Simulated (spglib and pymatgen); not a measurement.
This cell was written in a non-standard basis with a shifted origin.

```cif
data_GdKO6SrW
_chemical_formula_sum 'Gd1 K1 O6 Sr1 W1'
_space_group_name_H-M_alt 'P 1'
_space_group_IT_number 1
_cell_length_a 5.97116
_cell_length_b 5.97116
_cell_length_c 5.97116
_cell_angle_alpha 60.000
_cell_angle_beta 60.000
_cell_angle_gamma 60.000
loop_
_space_group_symop_operation_xyz
  'x, y, z'
loop_
_atom_site_label
_atom_site_type_symbol
_atom_site_fract_x
_atom_site_fract_y
_atom_site_fract_z
_atom_site_occupancy
Gd1 Gd 0.11542 0.83974 0.99811 1
K1 K 0.86542 0.58974 0.74811 1
O1 O 0.84675 0.57107 0.26678 1
O2 O 0.38409 0.57107 0.26678 1
O3 O 0.84675 0.10841 0.72944 1
O4 O 0.84675 0.10841 0.26678 1
O5 O 0.38409 0.10841 0.72944 1
O6 O 0.38409 0.57107 0.72944 1
Sr1 Sr 0.36542 0.08974 0.24811 1
W1 W 0.61542 0.33974 0.49811 1
```

Question: Reduce this cell to its standard setting and name the space group.

Answer: Cubic, point group -43m, Pearson symbol cF40; the primitive cell holds 10 atoms. Sites, in one of the equivalent choices of origin:

Space group F-43m (No. 216); a = 8.4445 Å, b = 8.4445 Å, c = 8.4445 Å, α = 90.00°, β = 90.00°, γ = 90.00°

```
atom  site  symmetry       x       y       z
----  ----  --------  ------  ------  ------
K       4d      -43m  0.7500  0.7500  0.7500
Sr      4c      -43m  0.2500  0.2500  0.2500
Gd      4a      -43m  0.0000  0.0000  0.0000
W       4b      -43m  0.5000  0.5000  0.5000
O      24f      2.mm  0.0000  0.0000  0.2687
```

Structure: Materials Project mp-1518594, relaxed with DFT. Analysis: spglib and pymatgen, 0.01 Å.
